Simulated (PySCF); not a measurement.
Gas-phase reaction: HPO3 + 2 PO + H2O → 3 HPO2

Energies from PySCF, thermal terms from the rigid-rotor harmonic-oscillator model, ideal gas at 1 bar. † marks an energy on the PBE0/def2-TZVP geometry and frequencies; other levels use their own. CCSD(T) freezes the core. 6-31G* has spherical d functions here. Open shells (unrestricted): PO (multiplicity 2); the rest are closed-shell singlets. Spin-orbit splitting is ignored; it lowers the true energy and changes the entropy of PO. B3LYP is the form with VWN-RPA correlation. HPO3, HPO2: computed as isolated molecules; such fragments, hydroxides, amides, oligomers or adducts are transient or little studied in the gas. CCSD(T) isn't extrapolated to the basis-set limit.

B3LYP/def2-TZVP† gives ΔH°(298 K) = -376 kJ.

Task: What do HF/6-31G*, PBE/def2-SVP, CCSD(T)/def2-SVP† give?

Result: HF/6-31G*: -316 kJ; PBE/def2-SVP: -401 kJ; CCSD(T)/def2-SVP†: -359 kJ. For scale, ΔH°(298 K) is -376 kJ at this level, -414 kJ at ωB97M-V/def2-TZVP†, and runs from -463 to -306 kJ over the 20 levels computed.
